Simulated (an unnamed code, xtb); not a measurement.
PBE against PBE0 for Al(Me)3(NH3), multiplicity 1. Each level is taken at its own relaxed geometries (xtb for GFN2-xTB; the unnamed code for the rest; where no basis is named, def2-TZVP; DFT functionals carry a dispersion term only where D3 is named).

The structure compared is the lowest at PBE0 among those that both levels reach and that pass the checks made (modes over 15 cm⁻¹, clear bonding, no singlet with degenerate open orbitals and, where defined, T1 under 0.022 for singlets or 0.03 for open shells and <S²> within 0.1 of the pure value). Its geometry at PBE:

```xyz
17

Al    -0.1943     0.0903     0.1711
C      0.0097     2.0563    -0.0923
H      1.0079     2.4321     0.1909
H     -0.7117     2.6110     0.5313
H     -0.1773     2.3777    -1.1314
C      0.4793    -0.6729     1.8855
H      1.4771    -0.2950     2.1675
H      0.5378    -1.7749     1.8781
H     -0.1919    -0.4102     2.7206
C     -1.7946    -0.7755    -0.6443
H     -1.9823    -0.4522    -1.6826
H     -2.7068    -0.5222    -0.0780
H     -1.7375    -1.8775    -0.6509
N      1.2982    -0.6046    -1.1421
H      1.3421    -1.6274    -1.1481
H      2.2227    -0.2573    -0.8722
H      1.1213    -0.2974    -2.1026
```
Charge 0, spin multiplicity 1.

```
quantity                               GFN2-xTB    PBE  PBE0
-------------------------------------  --------  -----  ----
mean C–Al bond (Å)                        2.005  1.994   [?]
mean C–H bond (Å)                         1.095  1.103   [?]
mean N–Al bond (Å)                        2.111  2.106   [?]
mean N–H bond (Å)                         1.014  1.024   [?]
highest mode (cm⁻¹)                        3427   3488   [?]
harmonic zero-point energy (kcal/mol)     86.82  88.32   [?]
```

Task: Estimate the withheld PBE0 values from the levels shown.

Result: 
- mean C–Al bond (Å), PBE0: 1.983
- mean C–H bond (Å), PBE0: 1.096
- mean N–Al bond (Å), PBE0: 2.083
- mean N–H bond (Å), PBE0: 1.015
- highest mode (cm⁻¹), PBE0: 3607
- harmonic zero-point energy (kcal/mol), PBE0: 90.89

PBE − PBE0: mean C–Al bond (Å) +0.011; mean C–H bond (Å) +0.007; mean N–Al bond (Å) +0.023; mean N–H bond (Å) +0.009; highest mode (cm⁻¹) -118; harmonic zero-point energy (kcal/mol) -2.56.

The ab initio and DFT runs are restricted. Only some starts were tried; other isomers or loose complexes may lie lower. Modes are matched by rank, not by symmetry. 

PBE0 is itself an approximate functional, so these are differences between two approximations. Differences are taken before rounding.
Bonds are judged by distance (1.2 times the sum of covalent radii, 1.32 for bridging hydrogen, 1.5 where pieces are held stiffly; atoms across a flat four-ring of two O, N, S or halogen bridges, and doubly bridged s-block atoms, are not joined).
